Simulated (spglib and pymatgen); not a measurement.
Space group C2/m (No. 12); a = 12.604 Å, b = 3.656 Å, c = 6.363 Å, α = γ = 90.00°, β = 118.88°

```json
[
 {"atom": "Cr", "site": "4i", "symmetry": "m", "x": "0.2604", "y": "0.0000", "z": "0.2815"},
 {"atom": "Co", "site": "2a", "symmetry": "2/m", "x": "0.0000", "y": "0.0000", "z": "0.0000"},
 {"atom": "Se", "site": "4i", "symmetry": "m", "x": "0.3716", "y": "0.0000", "z": "0.0277"},
 {"atom": "Se", "site": "4i", "symmetry": "m", "x": "0.1150", "y": "0.0000", "z": "0.4430"}
]
```

Task: How many optical modes are there at Γ, of which symmetry, and which show in IR and Raman spectra?

Result: Point group 2/m, 7 atoms in the primitive cell, 21 modes. Γ = 6Ag + 3Bg + 4Au + 8Bu. Acoustic: Au + 2Bu. IR active: 3Au + 6Bu. Raman active: 6Ag + 3Bg. Silent: none. (Labels as in phonopy's character tables, standard setting.)

Coordinates from mp-1078160 of the Materials Project (computed, not measured). (spglib and pymatgen; tolerance 0.01 Å.)
